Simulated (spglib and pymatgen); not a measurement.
**Dy₃(GaNi₃)₂ in Im-3m**

Space group Im-3m (No. 229); a = 8.9066 Å, b = 8.9066 Å, c = 8.9066 Å, α = 90.00°, β = 90.00°, γ = 90.00°

```
atom  site  symmetry       x       y       z
----  ----  --------  ------  ------  ------
Dy     12e      4m.m  0.0000  0.0000  0.2952
Ga      8c      .-3m  0.2500  0.2500  0.2500
Ni     24h      m.m2  0.0000  0.3359  0.3359
```

**Question.** What layers does a cut along (111) meet, and what is the surface unit cell?

**Answer.** Surface mesh 12.596 Å × 12.596 Å, angle 120.0°, area 137.40 Å². The stacking repeats (up to a lateral shift) every 2.571 Å. Layers (atoms within 0.1 Å grouped), per mesh:

```
layer  height (Å)  atoms  gap to next (Å)
-----  ----------  -----  ---------------
1            0.00    Ni6             0.88
2            0.88    Ni3             0.17
3            1.05    Dy3             0.23
4            1.29    Ga4             0.23
5            1.52    Dy3             0.17
6            1.69    Ni3             0.88
```

The structure is the DFT-relaxed one (GGA, GGA+U or r2SCAN) of Materials Project entry mp-1191661. (spglib and pymatgen; tolerance 0.01 Å.)
